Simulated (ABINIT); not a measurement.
Input and output of a relaxation of cell and atoms for GaP (F-43m, 2 atoms in the cell) (ABINIT).

Computed with PBE, norm-conserving pseudopotentials (PseudoDojo nc-sr-05 PBE standard) (plane waves; ABINIT).

This input was run:

```
# GaP, PseudoDojo nc-sr-05 PBE standard
pp_dirpath "./"
pseudos "Ga.upf, P.upf"
acell 3*1.0
rprim
        -0.0000000000    5.2530247764    5.2530247764
         5.2530247764    0.0000000000    5.2530247764
         5.2530247764    5.2530247764    0.0000000000
natom 2
ntypat 2
znucl 31 15
typat 1 2
xcart
         0.0000000000    0.0000000000    0.0000000000
         1.3898905000    1.3898905000    1.3898905000
      Angstrom
ecut 80 Ry
occopt 1
nband 13
kptopt 1
ngkpt 5 5 5
nshiftk 1
shiftk 0 0 0
nstep 60
tolvrs 1.0e-10
ionmov 22
ntime 40
tolmxf 2.0e-04
optcell 2
dilatmx 1.08
ecutsm 0.5
prtwf 0
prtden 0
enunit 2
```

Output, abridged:

```
--- !BeginCycle
solver: {iscf: 7, nstep: 60, nline: 4, wfoptalg: 0, }
tolerances: {tolvrs: 1.00E-10, }
...

     iter   Etot(hartree)      deltaE(h)  residm     vres2
 ETOT  1  -81.433018990829    -8.143E+01 5.711E-01 2.652E+03
 ETOT  2  -83.061385497707    -1.628E+00 1.246E-01 3.666E+03
 ETOT  3  -83.368836287347    -3.075E-01 1.558E-02 5.752E+02
 ETOT  4  -83.402652190526    -3.382E-02 2.043E-03 2.465E+02
 ETOT  5  -83.425865347801    -2.321E-02 5.242E-04 1.294E+01
   [... 4 lines left out ...]
 ETOT 10  -83.427169185726    -1.047E-09 1.008E-05 4.327E-08
 ETOT 11  -83.427169185730    -3.737E-12 4.897E-07 2.377E-09
 ETOT 12  -83.427169185727     2.615E-12 1.429E-06 2.722E-10
 ETOT 13  -83.427169185731    -3.638E-12 6.862E-08 9.270E-13
 At SCF step   13       vres2   =  9.27E-13 < tolvrs=  1.00E-10 =>converged.

 Cartesian components of stress tensor (hartree/bohr^3)
  sigma(1 1)=  6.54977165E-05  sigma(3 2)=  0.00000000E+00
  sigma(2 2)=  6.54977165E-05  sigma(3 1)=  0.00000000E+00
  sigma(3 3)=  6.54977165E-05  sigma(2 1)=  0.00000000E+00

---OUTPUT-----------------------------------------------------------------------

 Cartesian coordinates (xcart) [bohr]
  0.00000000000000E+00  0.00000000000000E+00  0.00000000000000E+00
  2.62651238820000E+00  2.62651238820000E+00  2.62651238820000E+00
 Reduced coordinates (xred)
  0.00000000000000E+00  0.00000000000000E+00  0.00000000000000E+00
  2.50000000000000E-01  2.50000000000000E-01  2.50000000000000E-01
 Cartesian forces (fcart) [Ha/bohr]; max,rms= 9.61105E-30 6.13459E-30 (free atoms)
   [... lines left out ...]
 At Broyd/MD step   4, gradients are converged :
 Fermi (or HOMO) energy (hartree) =   0.14877   Average Vxc (hartree)=  -0.35546
 Fermi (or HOMO) energy (eV) =   4.04819   Average Vxc (eV)=  -9.67263
   [... lines left out ...]
total_energy        : -8.34274242784863E+01
total_energy_eV     : -2.27017566649297E+03
band_energy         : -4.11800263532781E+00
...

-Cartesian components of stress tensor (GPa)         [Pressure= -2.1840E-03 GPa]
- sigma(1 1)=  2.18399971E-03  sigma(3 2)=  0.00000000E+00
- sigma(2 2)=  2.18399971E-03  sigma(3 1)=  0.00000000E+00
- sigma(3 3)=  2.18399971E-03  sigma(2 1)=  0.00000000E+00

 Calculation completed.
```

The run converged. 

Summary of the result:
| Property | Value |
|---|---|
| Free energy E − TS | -2270.18 eV |
| Top of the valence band (on the code's own zero) | 4.05 eV |
| Gap on the k-point mesh | 1.54 eV |
| Pressure | 0.00 GPa |
| Final cell | a = 3.8966 Å, b = 3.8966 Å, c = 3.8966 Å, α = 60.00°, β = 60.00°, γ = 60.00° |
| Final volume per atom | 20.92 Å³ |
| Relaxation steps | 4 |

The starting cell comes from a database of computed structures (which also holds hypothetical and non-ambient phases and stackings), without a prior relaxation at this level. Its lattice was rescaled by a random factor within 2.5 % of one. The relaxation keeps the symmetry of its start, so its end need not be a minimum.

Cost on one core of a shared machine: roughly 50 s.
